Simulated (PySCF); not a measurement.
Gas-phase reaction: 2 AlCl3 + 3 F2 + 2 CF → 2 AlCl2F + 2 CClF3

Energies from PySCF, thermal terms from the rigid-rotor harmonic-oscillator model, ideal gas at 1 bar. 'Table' is the NASA 1993 thermochemical table (part measured, part estimated). After a fit of one offset per element over all species, the range-separated, M06-2X, PBE0/def2-QZVP and CCSD(T)/def2-TZVPP enthalpies, where run, lie to one side of the table for CF (-15 kJ/mol): a fault of the table's entry, another state or a shared error of the levels is possible; this was not checked at source. † marks an energy on the PBE0/def2-TZVP geometry and frequencies; other levels use their own. MP2 and CCSD(T) freeze the core. 6-31G* has spherical d functions here. Open shells (unrestricted): CF (multiplicity 2); the rest are closed-shell singlets. Spin-orbit splitting is ignored; it lowers the true energy and changes the entropy of CF. MP2 isn't extrapolated to the basis-set limit. CCSD(T) isn't extrapolated to the basis-set limit. The table's entry may be an old estimate for AlCl3, CF, AlCl2F, CClF3 (not checked at source).

| level | ΔH°(298 K), kJ |
|---|---|
| table | -2338.7 |
| CCSD(T)/def2-TZVPP† | -2297.6 |
| HF/6-31G* | -2262.2 |
| HF/def2-TZVP† | -2260.7 |
| M06-2X/def2-TZVP† | [?] |
| MP2/def2-TZVPP† | -2429.5 |
| PBE0/def2-TZVP | [?] |
| r2SCAN/def2-TZVP† | [?] |
| LDA/def2-TZVP† | [?] |

Complete the blanks.


- M06-2X/def2-TZVP†, ΔH°(298 K), kJ: -2395.5
- PBE0/def2-TZVP, ΔH°(298 K), kJ: -2348.8
- r2SCAN/def2-TZVP†, ΔH°(298 K), kJ: -2343.8
- LDA/def2-TZVP†, ΔH°(298 K), kJ: -2552.0
